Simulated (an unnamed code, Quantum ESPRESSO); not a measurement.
# GaAs1-xPx: band gap against composition

How far does the gap depart from the straight line between the end members?

Calculated with the unnamed code, r2SCAN, PAW files of the set soft_1, cutoff 600 eV, Fermi–Dirac smearing 0.02 eV, k-mesh 4×4×4, no spin polarisation, no spin-orbit coupling.

Each composition is one ordered cell of the zinc blende structure with 8 sites to fill (x is the share of P on the As sites), chosen so that its near-neighbour pairs are as close to random as the cell allows, with cell and atoms relaxed. The cell at x = 0.125: a = 7.9736 Å, b = 7.9736 Å, c = 7.9736 Å, α = 60.00°, β = 60.00°, γ = 60.00°.

```
    x   formula  space group  gap (eV)
    0      GaAs        F-43m     0.970
0.125   Ga8As7P        F-43m     1.112
 0.25   Ga4As3P         Amm2     1.234
0.375  Ga8As5P3          R3m     1.357
  0.5    Ga2AsP         Ima2     1.510
 0.75   Ga4AsP3         Amm2     1.669
0.875   Ga8AsP7        F-43m     1.729
    1       GaP        F-43m     1.857
```

**Question.** Fit the trend and give the value at x = 0.625, a row left out above.

The law is y = (1 − x) y0 + x y1 − b x(1 − x). With w = x(1 − x) and δ the distance of each inner row from the straight line, b = −Σδw/Σw².

| x | w | δ |
| --- | --- | --- |
| 0.125 | 0.1094 | 0.031 |
| 0.25 | 0.1875 | 0.042 |
| 0.375 | 0.2344 | 0.054 |
| 0.5 | 0.2500 | 0.096 |
| 0.75 | 0.1875 | 0.034 |
| 0.875 | 0.1094 | −0.017 |

Σδw = 0.05265 and Σw² = 0.2117, so b = −0.249 eV. At x = 0.625 the law gives 1.583 eV. The run itself gives 1.581 eV, so the estimate misses by 0.002 eV; the fitted rows themselves lie up to 0.044 eV off the law.

In some rows both band edges lie at the zone centre of the cell and in others not, so the gap changes its kind along x.

The lowest conduction valley of the two ends differs in kind, so the gap changes character along x and one parabola is a summary, not a bowing parameter of one valley.

One small ordered cell stands for each composition, so a random alloy may differ, and zone-edge valleys can fold onto Γ in it. Semilocal functionals give gaps that are too small, and the error differs from valley to valley, so the order of close valleys can be wrong too. Spin-orbit coupling, left out here, splits the valence top by 0.1 eV or more with such elements and lowers the gap.

The same fit over all rows at other levels or in other programs gives b = −0.150 eV with PBEsol (unnamed code) and −0.122 eV with PBEsol (Quantum ESPRESSO, GBRV).

Measured cost of this study's runs, whether or not they are used above (16 atoms, k-mesh 4×4×4), on shared hosts:

| program | run | level | formula | cutoff | hardware | runs | wall time |
| --- | --- | --- | --- | --- | --- | --- | --- |
| unnamed code | cell relaxation and bands | r2SCAN | GaAs | 600 eV | 4 threads of Intel Xeon Platinum 8559C (Emerald Rapids) | 1 | 2 min |
| unnamed code | cell relaxation and bands | r2SCAN | Ga8As7P; Ga2AsP | 600 eV | 4 threads of Arm Neoverse V2 | 2 | 3.1 to 5.5 min each |
| unnamed code | cell relaxation and bands | r2SCAN | various | 600 eV | 4 threads of Arm Neoverse V1 | 6 | 1.7 to 7.2 min each |
| unnamed code | cell relaxation and bands | PBEsol | various | 600 eV | 4 threads of Arm Neoverse V1 | 5 | 69 s to 4.9 min each |
| unnamed code | cell relaxation and bands | PBEsol | Ga8As7P | 600 eV | 4 threads of Intel Xeon Platinum 8375C at 2.90GHz (Ice Lake) | 1 | 78 s |
| unnamed code | cell relaxation and bands | PBEsol | Ga2AsP | 600 eV | 4 threads of AMD EPYC 7B13 (Zen 3) | 1 | 2.8 min |
| unnamed code | cell relaxation and bands | PBEsol | Ga4AsP3 | 600 eV | 4 threads of Arm Neoverse V2 | 1 | 4 min |
| unnamed code | cell relaxation and bands | PBEsol | Ga8AsP7 | 600 eV | 4 threads of AMD EPYC 9B14 (Zen 4) | 1 | 51 s |

[Logs are printed without paths, hosts, clocks, repeated set-up lines and the standing remarks that a program may print on its own settings, such as how far it seeks lower states.]

[This study's Quantum ESPRESSO runs used version 7.5.]
